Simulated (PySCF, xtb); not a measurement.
C₂H₃ClO₂Si, SMILES C1O[SiH](OC=1)Cl.

Harmonic wavenumbers (cm⁻¹) from GFN2-xTB run with xtb 6.7.1 at its own minimum, in rising order: 126, 138, 283, 476, 503, 573, 579, 717, 719, 748, 776, 820, 848, 1024, 1069, 1165, 1208, 1657, 2399, 3158, 3174.

**Question.** What does PBE0-D3(BJ)/def2-SVP in PySCF 2.14.0 give at its own minimum? (An estimate is asked for; the answer gives what the named calculation found.)

**Answer.** 107, 185, 313, 508, 555, 592, 711, 751, 768, 833, 863, 871, 893, 1098, 1108, 1232, 1343, 1705, 2347, 3274, 3296. Paired by order, the mean absolute difference is 64 cm⁻¹ and the zero-point energies are 31.7 and 33.4 kcal/mol.
